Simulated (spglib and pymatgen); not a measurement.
Y₆PtI₁₀ structure problem

```cif
data_I10PtY6
_chemical_formula_sum 'Y6 Pt1 I10'
_space_group_name_H-M_alt 'P-1'
_space_group_IT_number 2
_space_group_name_Hall '-P 1'
_cell_length_a 7.69297
_cell_length_b 9.67756
_cell_length_c 9.70137
_cell_angle_alpha 107.325
_cell_angle_beta 97.056
_cell_angle_gamma 104.790
loop_
_atom_site_label
_atom_site_type_symbol
_atom_site_symmetry_multiplicity
_atom_site_Wyckoff_symbol
_atom_site_fract_x
_atom_site_fract_y
_atom_site_fract_z
_atom_site_occupancy
Y1 Y 2 i 0.11530 0.04070 0.75650 1
Y2 Y 2 i 0.35100 0.12680 0.16770 1
Y3 Y 2 i 0.97050 0.28860 0.08680 1
Pt1 Pt 1 a 0.00000 0.00000 0.00000 1
I1 I 2 i 0.35690 0.45620 0.27530 1
I2 I 2 i 0.08620 0.37290 0.81730 1
I3 I 2 i 0.45350 0.81490 0.09270 1
I4 I 2 i 0.26350 0.08960 0.46600 1
I5 I 2 i 0.78110 0.26110 0.35070 1
```

Task: List the strongest reflections for neutron radiation (λ = 1.5401 Å).

Result: Simulated powder pattern, neutron, λ = 1.5401 Å (kinematic, ideal powder, no thermal factors, coherent scattering alone; the 30 strongest lines at most, above 1 %, up to 2θ = 90°):

| 2θ (°) | d (Å) | I/Imax (%) | hkl |
|---|---|---|---|
| 9.77 | 9.044 | 52 | (001) |
| 10.05 | 8.789 | 51 | (010) |
| 11.37 | 7.775 | 23 | (0 -1 1) |
| 12.17 | 7.263 | 21 | (100) |
| 28.35 | 3.144 | 99 | (201) |
| 29.04 | 3.071 | 99 | (1 1 -3) |
| 29.11 | 3.064 | 100 | (1 -3 0) |
| 40.79 | 2.210 | 44 | (3 1 -2) |
| 40.94 | 2.202 | 43 | (3 -3 1) |
| 41.23 | 2.187 | 50 | (131) |
| 41.28 | 2.184 | 48 | (1 -1 4) |
| 41.48 | 2.175 | 47 | (-2 2 3) |
| 41.69 | 2.164 | 49 | (0 -4 3)+(1 -4 3) |
| 50.67 | 1.800 | 25 | (-4 2 2) |
| 51.11 | 1.785 | 30 | (2 4 -2) |
| 51.28 | 1.780 | 29 | (2 -4 4) |
| 51.34 | 1.778 | 33 | (024) |
| 58.66 | 1.572 | 19 | (402) |
| 60.19 | 1.536 | 22 | (2 2 -6) |
| 60.35 | 1.532 | 23 | (2 -6 0) |
| 67.02 | 1.395 | 17 | (332) |
| 67.13 | 1.393 | 16 | (3 -1 5) |
| 68.08 | 1.376 | 16 | (-3 1 6) |
| 68.19 | 1.374 | 17 | (-3 5 3) |
| 68.20 | 1.374 | 39 | (061)+(0 -2 7) |
| 68.39 | 1.370 | 17 | (1 5 -6) |
| 68.50 | 1.368 | 18 | (1 -7 3) |
| 74.92 | 1.266 | 15 | (225) |
| 75.76 | 1.254 | 31 | (-1 1 7)+(1 7 -2) |
| 75.80 | 1.254 | 16 | (-1 5 4) |

The structure is the DFT-relaxed one (GGA, GGA+U or r2SCAN) of Materials Project entry mp-1189258. (spglib and pymatgen; tolerance 0.01 Å.)
